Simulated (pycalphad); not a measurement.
CALPHAD calculation (pycalphad, COST 507 light-alloy database (1999)), 1 atm. These are 1990s assessments: newer ones move some temperatures and phases. Amounts are mole fractions of atoms.

Task: Give the equilibrium state of Mg-7.13Zn (at.%) at 377 °C.

Result: HCP_A3, fraction 0.814, with 2.7 Zn at.%; LIQUID, fraction 0.186, with 26.6 Zn at.%.

Task: Give the equilibrium state of Mg-7.13Zn (at.%) at 127 °C.

Result: 
```
T = 400.00 K, P = 101325 Pa, N = 1 mol of atoms
G = -14908 J/mol, H = 1381 J/mol, S = 40.72 J/(mol K)  (SER reference)
chemical potentials (J/mol): Mg -13485, Zn -33443
phase             fraction      x(Mg)      x(Zn)
HCP_A3              0.8727     0.9942     0.0058
MGZN                0.1273     0.4800     0.5200
```

Database names, with the compositions (at.%) that they take in these runs: MGZN: Zn 52 Mg 48. HCP_A3 is hcp.
